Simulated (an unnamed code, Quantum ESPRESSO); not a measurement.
# 1T-PbI2, 2 layers, AA stacking: the dipole at a withheld member of a series

How the rows were computed: Quantum ESPRESSO 7.5, PBE, GBRV ultrasoft. Cell and atoms are relaxed without a field with a D3(BJ) correction and then held. Sawtooth field with dipole correction, 17 Å of vacuum in the starting cell, Fermi-Dirac smearing of 0.002 Ry; bands along a path at each field. The series steps the field along the normal.

```tsv
field along the normal	dipole (e Å)
0 V/Å	0.000
0.05 V/Å	0.056
0.2 V/Å	0.226
0.3 V/Å	0.339
0.4 V/Å	0.452
```

**Question.** What is the dipole at 0.1 V/Å?

**Worked estimate.** The rows at 0.05 V/Å and 0.2 V/Å give a slope of (0.226 − (0.056))/(0.2 − (0.05)) = 1.133, so a straight line gives 0.113 e Å. A parabola through these and the row at 0 V/Å gives 0.112 e Å.

**Check.** 0.113 e Å. The line misses by 0.000 and the parabola by −0.001 e Å. Both misses are under 5 % of the step from the nearer row.

Caveats: Ions are held; semilocal gaps are too small; in strong fields empty levels can belong to the vacuum; one stacking. Members without a usable value, or on the other side of zero field or charge, are not listed.

Wall times in the study that this comes from, which may hold more runs than are used here (PBE, PbI2, 6 atoms), all on 4 MPI ranks of Arm Neoverse V1, shared host:

| program | run | k-mesh | cutoff | runs | wall time |
| --- | --- | --- | --- | --- | --- |
| Quantum ESPRESSO's pw.x | SCF | 6×6×1 | 40 Ry | 11 | 64 s to 2 min each |
| Quantum ESPRESSO's pp.x | post-processing | – | – | 11 | 1.2 to 1.4 s each |
| Quantum ESPRESSO's pw.x | bands at fixed density | – | 40 Ry | 11 | 1.8 to 1.9 min each |

Each time is that of one step. Some steps read the files of earlier runs, which need not all be listed here.

[Logs are printed without paths, hosts, clocks, repeated set-up lines and the standing remarks that a program may print on its own settings, such as how far it seeks lower states.]
